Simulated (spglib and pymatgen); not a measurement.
RbIO3: a form to analyse

Data:

```xyz
5
Lattice="3.1877 1.8404 2.6221 -3.1877 1.8404 2.6221 0.0000 -3.6809 2.6221" Properties=species:S:1:pos:R:3 pbc="T T T"
Rb     0.0000     0.0000     4.0562
I      0.0000     0.0000     0.0083
O     -1.8024     1.0406     1.7699
O      0.0000    -2.0812     1.7699
O      1.8024     1.0406     1.7699
```

Reduce this cell to its standard setting and name the space group.

Trigonal, point group 3m, Pearson symbol hR5; the primitive cell holds 5 atoms. Sites, in one of the equivalent choices of origin:

Space group R3m, hexagonal axes (No. 160); a = b = 6.375 Å, c = 7.866 Å, α = β = 90.00°, γ = 120.00°

```
atom  site  symmetry       x       y       z
----  ----  --------  ------  ------  ------
Rb      3a        3m  0.0000  0.0000  0.5156
I       3a        3m  0.0000  0.0000  0.0010
O       9b        .m  0.3769  0.1885  0.2250
```

Structure: Materials Project mp-27193, relaxed with DFT. Worked out with spglib and pymatgen to 0.01 Å.
